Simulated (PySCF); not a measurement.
Gas-phase reaction: 4 SnCl3 + SnH4 → 2 SnH2 + 3 SnCl4

Method: PySCF energies plus ideal-gas RRHO corrections (1 bar). † marks an energy on the PBE0/def2-TZVP geometry and frequencies; other levels use their own. Open shells (unrestricted): SnCl3 (multiplicity 2); the rest are closed-shell singlets. B3LYP is the form with VWN-RPA correlation. Sn: scalar-relativistic def2 core potential, no spin-orbit coupling. SnCl3, SnH2: computed as isolated molecules; such fragments, hydroxides, amides, oligomers or adducts are transient or little studied in the gas.

```csv
level,"ΔH°(298 K), kJ"
B3LYP/def2-TZVP†,-31
HF/def2-TZVP†,(withheld)
M06-2X/def2-TZVP†,-36
PBE0/def2-SVP†,-36
PBE0/def2-TZVP,(withheld)
LDA/def2-TZVP†,-25
ωB97M-V/def2-TZVP†,(withheld)
```

Some entries are withheld; supply them.


- HF/def2-TZVP†, ΔH°(298 K), kJ: -21
- PBE0/def2-TZVP, ΔH°(298 K), kJ: -42
- ωB97M-V/def2-TZVP†, ΔH°(298 K), kJ: -86
